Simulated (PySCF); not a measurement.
Gas-phase reaction: B2H6 + 2 BF = 2 BH2F + 2 BH

Energies from PySCF, thermal terms from the rigid-rotor harmonic-oscillator model, ideal gas at 1 bar. † marks an energy on the PBE0/def2-TZVP geometry and frequencies; other levels use their own. MP2 and CCSD(T) freeze the core. 6-31G* has spherical d functions here. All species are closed-shell singlets. BH2F: computed as isolated molecules; such fragments, hydroxides, amides, oligomers or adducts are transient or little studied in the gas. MP2 isn't extrapolated to the basis-set limit; its ΔH°(298 K) is 450.5 kJ in def2-SVP and 460.0 kJ in def2-TZVPP. CCSD(T) isn't extrapolated to the basis-set limit; its ΔH°(298 K) is 422.4 kJ in def2-SVP and 432.8 kJ in def2-TZVPP. The harmonic model lacks anharmonicity and excited electronic states, which grow with temperature; levels with a mode under 35 cm⁻¹ are left out.

ΔH° and ΔS° at 298 K: CCSD(T)/def2-SVP† 422 kJ, 155 J/K; HF/6-31G* 332 kJ, 157 J/K; MP2/def2-SVP† 450 kJ, 155 J/K; PBE0/def2-SVP† 478 kJ, 155 J/K; PBE0/def2-TZVP 482 kJ, 155 J/K.

With the heat capacities included, give log10 K (1 bar) at 600, 1000, 1200, 1400, 2500 K from CCSD(T)/def2-SVP†, HF/6-31G*, MP2/def2-SVP†, PBE0/def2-SVP†, PBE0/def2-TZVP.


```json
[
 {"T (K)": "600", "CCSD(T)/def2-SVP†": "-28.5", "HF/6-31G*": "-20.6", "MP2/def2-SVP†": "-31.0", "PBE0/def2-SVP†": "-33.4", "PBE0/def2-TZVP": "-33.8"},
 {"T (K)": "1000", "CCSD(T)/def2-SVP†": "-13.7", "HF/6-31G*": "-8.9", "MP2/def2-SVP†": "-15.2", "PBE0/def2-SVP†": "-16.7", "PBE0/def2-TZVP": "-16.9"},
 {"T (K)": "1200", "CCSD(T)/def2-SVP†": "-10.1", "HF/6-31G*": "-6.0", "MP2/def2-SVP†": "-11.3", "PBE0/def2-SVP†": "-12.5", "PBE0/def2-TZVP": "-12.7"},
 {"T (K)": "1400", "CCSD(T)/def2-SVP†": "-7.4", "HF/6-31G*": "-4.0", "MP2/def2-SVP†": "-8.5", "PBE0/def2-SVP†": "-9.5", "PBE0/def2-TZVP": "-9.7"},
 {"T (K)": "2500", "CCSD(T)/def2-SVP†": "-0.7", "HF/6-31G*": "1.4", "MP2/def2-SVP†": "-1.2", "PBE0/def2-SVP†": "-1.8", "PBE0/def2-TZVP": "-1.9"}
]
```
